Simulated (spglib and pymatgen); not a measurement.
```cif
data_Cs8F24Li4Y4
_chemical_formula_sum 'Cs8 Li4 Y4 F24'
_space_group_name_H-M_alt 'Fm-3m'
_space_group_IT_number 225
_space_group_name_Hall '-F 4 2 3'
_cell_length_a 8.96166
_cell_length_b 8.96166
_cell_length_c 8.96166
_cell_angle_alpha 90.000
_cell_angle_beta 90.000
_cell_angle_gamma 90.000
loop_
_atom_site_label
_atom_site_type_symbol
_atom_site_symmetry_multiplicity
_atom_site_Wyckoff_symbol
_atom_site_fract_x
_atom_site_fract_y
_atom_site_fract_z
_atom_site_occupancy
Cs1 Cs 8 c 0.25000 0.25000 0.25000 1
Li1 Li 4 b 0.50000 0.50000 0.50000 1
Y1 Y 4 a 0.00000 0.00000 0.00000 1
F1 F 24 e 0.00000 0.00000 0.24672 1
```

How many optical modes are there at Γ, of which symmetry, and which show in IR and Raman spectra?

Point group m-3m, 10 atoms in the primitive cell, 30 modes. Γ = A1g + Eg + T1g + 2T2g + 5T1u + T2u. Acoustic: T1u. IR active: 4T1u. Raman active: A1g + Eg + 2T2g. Silent: T1g + T2u. (Labels as in phonopy's character tables, standard setting.)

Structure: Materials Project mp-1110969, relaxed with DFT. (spglib and pymatgen; tolerance 0.01 Å.)
